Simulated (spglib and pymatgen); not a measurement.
Space group P-62m (No. 189); a = b = 6.6715 Å, c = 3.6631 Å, α = β = 90.00°, γ = 120.00°

```tsv
atom	site	symmetry	x	y	z
Hf	3g	m2m	0.4104	0.4104	0.5000
Fe	3f	m2m	0.0000	0.2513	0.0000
Ge	1b	-62m	0.0000	0.0000	0.5000
Ge	2c	-6..	0.3333	0.6667	0.0000
```

Question: Do the factor-group analysis of the Γ-point phonons.

Answer: Point group -6m2, 9 atoms in the primitive cell, 27 modes. Γ = 2A1' + 2A2' + 7E' + A1'' + 4A2'' + 2E''. Acoustic: E' + A2''. IR active: 6E' + 3A2''. Raman active: 2A1' + 6E' + 2E''. Silent: 2A2' + A1''. (Labels as in phonopy's character tables, standard setting.)

The structure is the DFT-relaxed one (GGA, GGA+U or r2SCAN) of Materials Project entry mp-22191. Worked out with spglib and pymatgen to 0.01 Å.
